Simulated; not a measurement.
Troubleshooting the program: a failed run on CsMnI3 (Pm-3m, 5 atoms in the cell). The aim is a self-consistent single point with DFT, LDA (PW92), plane waves, default PAW files made with PBE.

Cell that was meant: a = 5.6751 Å, b = 5.6751 Å, c = 5.6751 Å, α = 90.00°, β = 90.00°, γ = 90.00°.

Part of the input:

Input for the program:
```yaml
    - { symbol: I, position: [0.500000, 0.500000, 0.000000] }
    - { symbol: I, position: [0.500000, 0.000000, 0.500000] }
kpoints:
  mp_grid: { grid: [6, 6, 6], shift: [1, 1, 1] }
hamiltonian:
  xc: lda
  pseudopotentials: { kind: paw }
```

Output, abridged:

```
Error: invalid value for `kpoints.mp_grid.shift`: each number counts steps of the mesh from Γ, half a step is 0.5 and a whole step moves no point: type 0.5 for a flag of 1, and leave whole steps out of any other number: each must be finite and in (-1, 1); got [1, 1, 1]
```

Question: From the messages shown, name the fault and mend the input.

Answer: The fault is a mesh shift typed as a flag of 1. The shift is counted in steps of the mesh here, so half a step is 0.5; the flag 1 belongs to another code's convention. To fix it, type 0.5 for half a step, or no shift. The program stopped before any SCF iteration.

The sound input it was made from differs as follows (other fixes are possible):
```diff
-  mp_grid: { grid: [6, 6, 6], shift: [1, 1, 1] }
+  mp_grid: { grid: [6, 6, 6] }
```

With that input, the run converged in 16 iterations: free energy E − TS (on the zero of these files) -31417.3383 eV; Fermi level (on the code's own zero) 6.93 eV; pressure -0.95 GPa; size of the cell's spin moment 4.96 μB (DFT, LDA (PW92), plane waves, default PAW files made with PBE).

On the sound input: the starting cell was generated: these elements placed on a structure prototype, without a prior relaxation; it need not be a known phase or ordering of this composition. With one magnetic atom in the cell only a parallel order is possible. The program's pressure includes its estimate of the finite-basis (Pulay) stress.
